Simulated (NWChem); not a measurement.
System: C4H2ClF; SMILES F/C(Cl)=C\C#C

Results from NWChem. Pople sets run with spherical d functions. Geometry: optimised at B3LYP/6-31G* (spherical d). Level r2SCAN/6-31G*: energy and gradient on several grids; changes count from the extra-fine grid, which is no exact limit either.

| grid | size of the energy change (μHa) | largest change of a gradient component (μHa/bohr) |
|---|---|---|
| xcoarse | 7000 | 6000 |
| coarse | 1000 | 500 |
| medium | 300 | 200 |
| fine | 90 | < 30 |
| xfine | < 10 | < 30 |
